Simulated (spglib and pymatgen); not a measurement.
# Sc2Mn2O7 in Fd-3m

Space group Fd-3m, origin choice 1 (No. 227); a = 9.5905 Å, b = 9.5905 Å, c = 9.5905 Å, α = 90.00°, β = 90.00°, γ = 90.00°

```json
[
 {"atom": "Sc", "site": "16c", "symmetry": ".-3m", "x": "0.1250", "y": "0.1250", "z": "0.1250"},
 {"atom": "Mn", "site": "16d", "symmetry": ".-3m", "x": "0.6250", "y": "0.6250", "z": "0.6250"},
 {"atom": "O", "site": "48f", "symmetry": "2.mm", "x": "0.0000", "y": "0.0000", "z": "0.2906"},
 {"atom": "O", "site": "8a", "symmetry": "-43m", "x": "0.0000", "y": "0.0000", "z": "0.0000"}
]
```

Task: What layers does a cut along (110) meet, and what is the surface unit cell?

Result: Surface mesh 6.782 Å × 9.591 Å, angle 90.0°, area 65.04 Å². The stacking repeats (up to a lateral shift) every 3.391 Å. Layers (atoms within 0.1 Å grouped), per mesh:

```json
[
 {"layer": "1", "height (Å)": "0.00", "atoms": "O6 Mn2 Sc2", "formal charge": "+2", "gap to next (Å)": "1.42"},
 {"layer": "2", "height (Å)": "1.42", "atoms": "O4", "formal charge": "-8", "gap to next (Å)": "0.28"},
 {"layer": "3", "height (Å)": "1.70", "atoms": "Mn2 Sc2", "formal charge": "+14", "gap to next (Å)": "0.28"},
 {"layer": "4", "height (Å)": "1.97", "atoms": "O4", "formal charge": "-8", "gap to next (Å)": "1.42"}
]
```

With formal charges Sc +3, Mn +4, O -2: every repeat unit of whole layers carries a dipole, Tasker type III (polar); the ideal cut needs charge compensation.

The structure is the DFT-relaxed one (GGA, GGA+U or r2SCAN) of Materials Project entry mp-17619. Worked out with spglib and pymatgen to 0.01 Å.
